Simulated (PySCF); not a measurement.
Gas-phase reaction: ZnF2 ⇌ Zn + 2 F

Computed with PySCF and rigid-rotor harmonic-oscillator thermochemistry at 1 bar. † marks an energy on the PBE0/def2-TZVP geometry and frequencies. CCSD(T) freezes the core. Open shells (unrestricted): F (multiplicity 2); the rest are closed-shell singlets. Spin-orbit splitting is ignored; it lowers the true energy and changes the entropy of F. Zn: all electrons, no relativistic terms. CCSD(T) isn't extrapolated to the basis-set limit.

```
level              ΔH°(298 K), kJ
-----------------  --------------
BLYP/def2-TZVP†               ___
CCSD(T)/def2-SVP†             722
M06-2X/def2-TZVP†             779
PBE0/def2-QZVP†               ___
r2SCAN/def2-TZVP†             ___
LDA/def2-TZVP†                953
```

### Question
What belongs in the gaps?

### Answer

- BLYP/def2-TZVP†, ΔH°(298 K), kJ: 769
- PBE0/def2-QZVP†, ΔH°(298 K), kJ: 784
- r2SCAN/def2-TZVP†, ΔH°(298 K), kJ: 798
